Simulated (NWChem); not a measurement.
C$_{5}$H$_{2}$ClF; SMILES C#CC(Cl)=C=CF

```xyz
9

C      2.1358     2.0199     0.1194
C      1.1658     1.3032     0.0299
C      0.0249     0.4674    -0.0750
Cl    -1.5417     1.3083     0.0745
C      0.0547    -0.8292    -0.2683
C      0.1005    -2.1113    -0.5070
F      0.1460    -3.0409     0.4681
H      2.9940     2.6483     0.1989
H      0.1066    -2.5534    -1.5000
```
Atoms are numbered in this order, from 1.

Program: NWChem. Geometry optimised at B3LYP/6-31G*; all other runs use it. Pople sets run with spherical d functions.

```tsv
quantity	level	value
solvation free energy (kcal/mol) in n-hexane	B3LYP/6-31G*, SMD	-3.4
−ε(HOMO) (eV)	CAM-B3LYP/def2-SVP	8.79
anisotropy (bohr³), static	CAM-B3LYP/def2-SVPD	60.3
vertical, lowest excitation, singlet (eV)	CAM-B3LYP/def2-SVPD, TDA	4.73
dipole (D)	B3LYP/6-31G*	1.90
highest harmonic frequency (cm⁻¹)	B3LYP/6-31G*	3494
```
